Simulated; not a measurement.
Isomers named by SMILES, on B3LYP-D3(BJ)/def2-TZVP minima from an xTB conformer search, which can miss the lowest; no zero-point energy; PBE, r2SCAN and the hybrid carry no dispersion term.

Differences count from MP2/CBS(cc-pV(T+d)Z, cc-pV(Q+d)Z) + ΔCCSD(T)/cc-pV(T+d)Z; MP2/CBS(cc-pVTZ, cc-pVQZ) + ΔCCSD(T)/cc-pVTZ; MP2/CBS(def2-TZVPP, def2-QZVPP) + ΔCCSD(T)/def2-TZVPP, levels with limits of their own (frozen cores; CBS by X⁻³).

Codes: unnamed code, PySCF. Each number belongs to the level named with it.

The rows are a random draw from main-group cases up to Kr whose CCSD(T) is triple-zeta or extrapolated, small in T1 and free of flags.

The energy of the highest isomer run above the lowest (kcal/mol):

```csv
system,comparison level
OB[SiH3] over BO[SiH3],25.03
O[SiH2][GeH3] over [SiH3][O][GeH3],8.64
C[CH2][GaH][F] over [CH3][Ga]([CH3])[F],12.83
C[NH][AlH2] over [CH3][AlH][NH2],20.75
OB(O)[SiH3] over OBO[SiH3],29.57
C[Si]C over C=C[SiH3],9.78
```

How does PBE/def2-TZVPP fare on these: sign and size of its difference for each, and how do r2SCAN/def2-TZVPP, PBE0/def2-TZVPP, wB97M-V/def2-TZVPP, B3LYP/6-31G*, B3LYP/LANL2DZ compare on average?

PBE less the value above: O[SiH2][GeH3] over [SiH3][O][GeH3] -7.15; OB[SiH3] over BO[SiH3] -6.25; OB(O)[SiH3] over OBO[SiH3] -5.83; C[Si]C over C=C[SiH3] -2.62; C[NH][AlH2] over [CH3][AlH][NH2] -0.63; C[CH2][GaH][F] over [CH3][Ga]([CH3])[F] 0.10 kcal/mol. PBE lies above in 1 of 6; its largest difference is -7.15 kcal/mol (O[SiH2][GeH3] over [SiH3][O][GeH3]), its smallest 0.10 kcal/mol (C[CH2][GaH][F] over [CH3][Ga]([CH3])[F]). Over these rows, PBE/def2-TZVPP: mean signed -3.729, mean absolute 3.763, median absolute 4.223; r2SCAN/def2-TZVPP: mean signed -0.964, mean absolute 1.477, median absolute 1.016; PBE0/def2-TZVPP: mean signed -2.713, mean absolute 2.723, median absolute 2.917; wB97M-V/def2-TZVPP: mean signed -0.897, mean absolute 0.917, median absolute 0.125; B3LYP/6-31G*: mean signed -1.176, mean absolute 1.837, median absolute 1.051; B3LYP/LANL2DZ: mean signed -2.979, mean absolute 6.352, median absolute 5.938 kcal/mol.

Row by row, each level less the value above:

```json
[
 {"system": "O[SiH2][GeH3] over [SiH3][O][GeH3]", "r2SCAN/def2-TZVPP": "-4.06", "PBE0/def2-TZVPP": "-5.95", "wB97M-V/def2-TZVPP": "-2.65", "B3LYP/6-31G*": "-1.90", "B3LYP/LANL2DZ": "2.83"},
 {"system": "OB[SiH3] over BO[SiH3]", "r2SCAN/def2-TZVPP": "-1.85", "PBE0/def2-TZVPP": "-4.13", "wB97M-V/def2-TZVPP": "-0.16", "B3LYP/6-31G*": "0.66", "B3LYP/LANL2DZ": "-11.21"},
 {"system": "OB(O)[SiH3] over OBO[SiH3]", "r2SCAN/def2-TZVPP": "-1.41", "PBE0/def2-TZVPP": "-3.67", "wB97M-V/def2-TZVPP": "-0.08", "B3LYP/6-31G*": "1.33", "B3LYP/LANL2DZ": "-10.31"},
 {"system": "C[Si]C over C=C[SiH3]", "r2SCAN/def2-TZVPP": "0.42", "PBE0/def2-TZVPP": "-2.16", "wB97M-V/def2-TZVPP": "-2.52", "B3LYP/6-31G*": "-0.78", "B3LYP/LANL2DZ": "-6.48"},
 {"system": "C[NH][AlH2] over [CH3][AlH][NH2]", "r2SCAN/def2-TZVPP": "0.62", "PBE0/def2-TZVPP": "-0.39", "wB97M-V/def2-TZVPP": "0.06", "B3LYP/6-31G*": "-5.91", "B3LYP/LANL2DZ": "1.88"},
 {"system": "C[CH2][GaH][F] over [CH3][Ga]([CH3])[F]", "r2SCAN/def2-TZVPP": "0.50", "PBE0/def2-TZVPP": "0.03", "wB97M-V/def2-TZVPP": "-0.02", "B3LYP/6-31G*": "-0.46", "B3LYP/LANL2DZ": "5.40"}
]
```
